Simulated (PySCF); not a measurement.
Gas-phase reaction: 4 c-Si3H6 = 3 Si2H6 + 6 SiH

Energies from PySCF, thermal terms from the rigid-rotor harmonic-oscillator model, ideal gas at 1 bar. † marks an energy on the PBE0/def2-TZVP geometry and frequencies; other levels use their own. MP2 and CCSD(T) freeze the core. 6-31G* has spherical d functions here. Open shells (unrestricted): SiH (multiplicity 2); the rest are closed-shell singlets. Spin-orbit splitting is ignored; it lowers the true energy and changes the entropy of SiH. B3LYP is the form with VWN-RPA correlation. c-Si3H6: computed as isolated molecules; such fragments, hydroxides, amides, oligomers or adducts are transient or little studied in the gas. MP2 isn't extrapolated to the basis-set limit. CCSD(T) isn't extrapolated to the basis-set limit. Warning, large T1 diagnostic: SiH (CCSD(T)/def2-TZVPP†).

```tsv
level	ΔH°(298 K), kJ
B3LYP/def2-TZVP†	?
CCSD(T)/def2-SVP†	1246
CCSD(T)/def2-TZVPP†	1341
HF/6-31G*	?
MP2/def2-SVP†	?
MP2/def2-TZVPP†	1445
PBE/def2-TZVP†	1494
PBE0/def2-SVP†	1482
LDA/def2-TZVP†	?
```

Question: Complete the blanks.

Answer: 
- B3LYP/def2-TZVP†, ΔH°(298 K), kJ: 1279
- HF/6-31G*, ΔH°(298 K), kJ: 881
- MP2/def2-SVP†, ΔH°(298 K), kJ: 1341
- LDA/def2-TZVP†, ΔH°(298 K), kJ: 1777
